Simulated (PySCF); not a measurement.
Gas-phase reaction: 4 N₂H₂ + 2 SiCl₄ ⇌ 2 SiH₂ClNH₂ + 3 N₂ + 3 Cl₂

Energies from PySCF, thermal terms from the rigid-rotor harmonic-oscillator model, ideal gas at 1 bar. † marks an energy on the PBE0/def2-TZVP geometry and frequencies; other levels use their own. All species are closed-shell singlets. SiH₂ClNH₂: computed as isolated molecules; such fragments, hydroxides, amides, oligomers or adducts are transient or little studied in the gas.

ωB97X-V/def2-TZVP† gives ΔH°(298 K) = 66 kJ.

What do PBE0/def2-QZVP†, PBE/def2-SVP, PBE0/def2-SVP† give?

PBE0/def2-QZVP†: 86 kJ; PBE/def2-SVP: 150 kJ; PBE0/def2-SVP†: 168 kJ. For scale, ΔH°(298 K) is 66 kJ at this level, 61 kJ at ωB97M-V/def2-TZVP†, and runs from -82 to 188 kJ over the 20 levels computed.
